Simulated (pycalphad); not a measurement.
All values are pycalphad results on the COST 507 light-alloy database (1999) (1 atm), not direct measurements. The data set is of 1999 and partly superseded. Diffusion is slow at the low end, where real alloys seldom reach equilibrium.

Molar enthalpy of Cu-10.72Ni (at.%) in equilibrium (SER reference):

| T (°C) | H (kJ/mol) | phases |
|---|---|---|
| 1677 | 63.59 | liquid |
| 1577 | 60.33 | liquid |
| 1477 | 57.06 | liquid |
| 1377 | 53.81 | liquid |
| 1277 | 50.57 | liquid |
| 1227 | 48.96 | liquid |
| 1177 | 47.36 | liquid |
| 1077 | 30.15 | fcc |
| 1027 | 28.64 | fcc |
| 977 | 27.14 | fcc |
| 877 | 24.16 | fcc |
| 777 | 21.22 | fcc |
| 677 | 18.34 | fcc |
| 577 | 15.49 | fcc |
| 477 | 12.70 | fcc |
| 377 | 9.96 | fcc |
| 277 | 7.27 | fcc |

Cooling from 1177 °C to 1077 °C, across the freezing range, releases 17.2 kJ/mol, or 273 J/g. The slope is 32 J/(mol K) in the liquid and 30 J/(mol K) just below the solidus, where it includes any heat of precipitation. Liquidus 1147 °C, solidus 1126 °C. Changes were sought between steps of 50 K, so a narrower field can be missed.
